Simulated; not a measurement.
A self-consistent single point of InSb (R3m, 2 atoms in the cell) with the unnamed code.

Method: LDA (PW92), PAW files made with PBE (plane waves; the unnamed code).

```
InSb
1.0
    0.00000     3.23028     3.23028
    3.23028     0.00000     3.23028
    3.23028     3.23028     0.00000
In Sb
1 1
Direct
  0.00447   0.00447   0.00447
  0.25000   0.25000   0.25000
```

Reference input (self-consistent single point, DFT, LDA (PW92), plane waves, PAW files made with PBE): basis.ecutwfc = 420 eV; kpoints.mp_grid.grid = 7 7 7; hamiltonian.xc = lda; hamiltonian.pseudopotentials = {kind: paw} (the program's default PAW files); scf.occupations.method = fermi_dirac; scf.occupations.width = 0.01 eV. This run's input differs from it in these lines:

Input for the unnamed code:
```diff
@@ -12,3 +12,3 @@
 kpoints:
-  mp_grid: { grid: [7, 7, 7] }
+  mp_grid: { grid: [12, 12, 12] }
 hamiltonian:
@@ -17,3 +17,3 @@
 scf:
-  occupations: { method: fermi_dirac, width: 0.01 eV }
+  occupations: { method: cold, width: 0.2 eV }
 output:
```

Log, with long lists cut:

```
SCF iter   1: F=—  HF=-11793.356856 eV  |F-HF|=—  |Δ(HF+E_count)|=         —  Δρ=2.16e-2  dr2=3.01e-1  ethr=3.10e-3  ⟨swp⟩=5.7  Hψ=17693  notcnv=0
all-band conjugate gradients solve this SCF's bands
preconditioner: auto → Kerker (q_TF=auto, 2.357 Å⁻¹)
SCF iter   2: F=—  HF=-11793.300456 eV  |F-HF|=—  |Δ(HF+E_count)|=   5.64e-2  S|Δr|=    0.00e0  Δρ=1.38e-2  dr2=1.42e-1  ethr=1.07e-3  ⟨swp⟩=1.0  Hψ=4914  notcnv=0
   [... lines left out ...]
SCF iter   6: F=—  HF=-11793.264260 eV  |F-HF|=—  |Δ(HF+E_count)|=   4.04e-5  S|Δr|=    0.00e0  Δρ=6.32e-5  dr2=2.14e-6  ethr=2.04e-7  ⟨swp⟩=2.2  Hψ=5708  notcnv=0
SCF iter   7: F=—  HF=-11793.264261 eV  |F-HF|=—  |Δ(HF+E_count)|=   1.18e-6  S|Δr|=    0.00e0  Δρ=1.94e-5  dr2=2.56e-7  ethr=7.63e-9  ⟨swp⟩=2.6  Hψ=6531  notcnv=0
SCF iter   8: F=-11793.264261 eV  HF=-11793.264261 eV  |F-HF|=1.33e-8  |Δ(HF+E_count)|=   1.28e-7  S|Δr|=    0.00e0  Δρ=4.71e-6  dr2=1.85e-8  ethr=3.57e-10  ⟨swp⟩=7.0  Hψ=16626  notcnv=0
SCF 1 converged in 8 iterations: F = -11793.264261 eV  dr2 = 1.85e-8
Stability not checked (fill_not_monotonic)
Free energy (F): -11793.264261 eV
Internal energy: -11793.266001 eV  (E = F + TS)
E sigma→0 (E₀):  -11793.264841 eV
Entropy (-TS):   0.001739 eV (0.870 meV/atom)
Fermi energy:    7.351161 eV
--- Forces (eV/Å), atoms counted from 1 ---
  atom   1  In    -0.21030023    -0.21030023    -0.21030023
  atom   2  Sb     0.21030071     0.21030071     0.21030071
--- Stress (GPa, compression-positive) ---
       -0.187950       0.552449       0.552449
        0.552449      -0.187950       0.552449
        0.552449       0.552449      -0.187950
  P = ⅓ Tr σ = -0.1879 GPa (-1.879 kbar)
  The stress holds the Pulay correction. Without it, at fixed plane waves, as pw.x and ABINIT print it: P = -0.2030 GPa
```

The run converged in 8 iterations. Against the reference run the free energy drops by 5.1 meV/atom, the pressure hardly changes (-0.16 to -0.19 GPa) and the largest force moves little (0.365 to 0.364 eV/Å).

The starting cell has typed, rounded lattice constants, without a prior relaxation at this level. Its lattice was rescaled by up to half a per cent. One atom was moved a little off its site on purpose. The unnamed code's pressure includes its estimate of the finite-basis (Pulay) stress. The run gives no clean gap (levels at the Fermi energy touch, overlap or are partly filled at this smearing), which alone does not show that the compound is a metal.
